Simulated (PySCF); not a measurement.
AlH₂, multiplicity 2. Atoms are numbered in the order given.

```xyz
3

Al     0.0000     0.0000     0.1096
H      0.0000     1.3709    -0.7124
H      0.0000    -1.3709    -0.7124
```
Charge 0, spin multiplicity 2.

Geometry optimised at ωB97X-D3(BJ)/def2-TZVPD. The spin state was assumed, not searched. The isomer is the one that the SMILES or the coordinates give; other isomers of the formula were not compared.

These are M06-2X/def2-TZVPD (PySCF) values and carry that method's errors.

Mulliken values depend strongly on the basis, most of all with diffuse functions as here. Atomic charges (e):

```csv
atom,Mulliken,meta-Löwdin,Mulliken spin
Al1,0.20,0.27,0.76
H2,-0.10,-0.14,0.12
H3,-0.10,-0.14,0.12
```
